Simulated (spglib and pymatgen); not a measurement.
```yaml
crystal:
  lattice:
    - [0.00000, 3.20340, 3.20340]
    - [3.20340, 0.00000, 3.20340]
    - [3.20340, 3.20340, 0.00000]
  atoms:
    - { symbol: Nd, position: [0.00000, 0.00000, 0.00000] }
    - { symbol: Sb, position: [0.50000, 0.50000, 0.50000] }
```

Problem. Give the reciprocal lattice vectors (with 2π) and the volume of the Brillouin zone.

Solution. rows in 1/Å:
```
-0.9807   0.9807   0.9807
 0.9807  -0.9807   0.9807
 0.9807   0.9807  -0.9807
```

Zone volume 3.773 Å⁻³.

Problem. Reduce the Γ-centred 12×12×12 Monkhorst–Pack mesh by symmetry and time reversal: how many points are left?

Solution. 72 of 1728.

Coordinates from mp-1586 of the Materials Project (computed, not measured). By spglib and pymatgen, symprec 0.01 Å.
